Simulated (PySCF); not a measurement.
Gas-phase reaction: CH3CHO (ethanal) + C2H4 = CH3OH + C3H4 (allene)

Energies from PySCF, thermal terms from the rigid-rotor harmonic-oscillator model, ideal gas at 1 bar. 'Table' is the NASA 1993 thermochemical table (part measured, part estimated). † marks an energy on the PBE0/def2-TZVP geometry and frequencies; other levels use their own. 6-31G* has spherical d functions here. All species are closed-shell singlets. B3LYP is the form with VWN-RPA correlation. The harmonic model lacks anharmonicity and excited electronic states, which grow with temperature; levels with a mode under 35 cm⁻¹ are left out. Internal rotation in CH3CHO (ethanal), CH3OH is treated as a harmonic vibration of one conformer, which makes the entropy rough.

ΔH° and ΔS° at 298 K: table 104 kJ, 0 J/K; B3LYP/6-31G* 120 kJ, -2 J/K; B3LYP/def2-TZVP† 101 kJ, 0 J/K; BLYP/def2-TZVP† 100 kJ, 0 J/K.

### Question
With the heat capacities included, give log10 K at 800, 1000, 1200, 1400, 1800 K for each.

### Answer
```
T (K)  table  B3LYP/6-31G*  B3LYP/def2-TZVP†  BLYP/def2-TZVP†
-----  -----  ------------  ----------------  ---------------
800     -6.7          -7.9              -6.5             -6.5
1000    -5.3          -6.3              -5.2             -5.1
1200    -4.4          -5.2              -4.3             -4.2
1400    -3.7          -4.4              -3.6             -3.6
1800    -2.9          -3.4              -2.8             -2.8
```
Ten kJ in ΔG° is worth 0.65 decades in K at 800 K and 0.29 at 1800 K. Holding ΔH° and ΔS° at their 298 K values would give -3.0 (table), -3.6 (B3LYP/6-31G*), -3.0 (B3LYP/def2-TZVP†) at 1800 K.
